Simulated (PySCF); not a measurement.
Computed IR spectrum (relative IR intensity) of a molecule C9H14O2. The structure is a stationary point at PBE0-D3(BJ)/def2-SVP. The values are those of a single conformer. Calculation: PBE0-D3(BJ)/def2-SVP (PySCF). Frequencies are harmonic and unscaled.

ν (cm⁻¹): 358 (w), 624 (vw), 656 (w), 703 (w), 842 (w), 894 (w), 907 (vw), 947 (m), 969 (w), 1014 (w), 1036 (w), 1176 (vs), 1231 (vs), 1238 (m), 1293 (w), 1366 (s), 1379 (w), 1389 (w), 1410 (s), 1419 (w), 1422 (w), 1439 (w), 1454 (m), 1487 (w), 1738 (w), 1850 (vs), 3064 (w), 3074 (w), 3163 (w), 3167 (w), 3175 (vw), 3178 (w), 3180 (w), 3271 (vw) (against the strongest line: vs over 80 %, s over 45 %, m over 15 %, w over 4 %, vw less)

Question: Which structure fits?
A) C=CC(=O)OC1CCCCC1
B) C#CC(C)(C)OC(=O)C(C)C
C) C=CC(C)(C)OC(=O)C(=C)C
D) COc1ccc(C(C)(C)C)o1

Answer: C, C=CC(C)(C)OC(=O)C(=C)C
